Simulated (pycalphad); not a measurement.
CALPHAD calculation (pycalphad, COST 507 light-alloy database (1999)), 1 atm. No gas phase is included, though pure Al would boil below 3050 K. The data set is of 1999 and partly superseded. Diffusion is slow at the low end, where real alloys seldom reach equilibrium.

## Ta-95.7Al (at.%): equilibrium cooling sequence

```tsv
T (K)	phases above	phases below
1673.4	liquid	AL3M_D022 + liquid
934.0	AL3M_D022 + liquid	AL3M_D022 + fcc
```

Changes were sought between steps of 100 K, so a narrower field can be missed.

Database names, with the compositions (at.%) that they take in these runs: AL3M_D022: Al 75 Ta 25.
